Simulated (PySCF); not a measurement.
Gas-phase reaction: 4 CH₃SiH + 4 C₂H₆ = 4 ethylsilane + C₄H₈ (isobutene)

Energies from PySCF (xtb for GFN2), thermal terms from the rigid-rotor harmonic-oscillator model, ideal gas at 1 bar. † marks an energy on the PBE0/def2-TZVP geometry and frequencies; other levels use their own. All species are closed-shell singlets. CH₃SiH: computed as isolated molecules; such fragments, hydroxides, amides, oligomers or adducts are transient or little studied in the gas. The harmonic model lacks anharmonicity and excited electronic states, which grow with temperature; levels with a mode under 35 cm⁻¹ are left out. Internal rotation in CH₃SiH, C₂H₆, ethylsilane, C₄H₈ (isobutene) is treated as a harmonic vibration of one conformer, which makes the entropy rough.

```json
[
 {"level": "BLYP/def2-TZVP†", "ΔE electronic, kJ": "-548", "ΔH°(298 K), kJ": "-559", "ΔS°(298 K), J/K": "-473", "ΔG°(800 K), kJ": "-186"},
 {"level": "GFN2-xTB", "ΔE electronic, kJ": "-699", "ΔH°(298 K), kJ": "-725", "ΔS°(298 K), J/K": "-448", "ΔG°(800 K), kJ": "-378"},
 {"level": "PBE/def2-TZVP†", "ΔE electronic, kJ": "-621", "ΔH°(298 K), kJ": "-631", "ΔS°(298 K), J/K": "-473", "ΔG°(800 K), kJ": "-259"},
 {"level": "PBE0/def2-QZVP†", "ΔE electronic, kJ": "-650", "ΔH°(298 K), kJ": "-661", "ΔS°(298 K), J/K": "-473", "ΔG°(800 K), kJ": "-288"},
 {"level": "PBE0/def2-TZVP", "ΔE electronic, kJ": "-654", "ΔH°(298 K), kJ": "-664", "ΔS°(298 K), J/K": "-473", "ΔG°(800 K), kJ": "-292"}
]
```
ΔH° is lowest at GFN2-xTB and highest at BLYP/def2-TZVP†. No reference value is set beside these.
